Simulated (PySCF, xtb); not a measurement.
C2H4F2Si, SMILES F/C=C\[SiH2]F.

xtb with GFN2-xTB at its own geometry gives an orbital gap of 4.61 eV and a dipole moment of 1.16 D.

Coordinates come from a TPSSh-D3(BJ)/def2-SVP optimisation. The structure was generated by enumeration; whether it is a known compound was not checked. One conformer was computed; it need not be the lowest.

What does PBE/def2-TZVP in PySCF give? (The exact figures need the calculation; the answer reports its results.)

gap 5.09 eV (levels -6.80 and -1.71 eV), dipole 1.78 D.
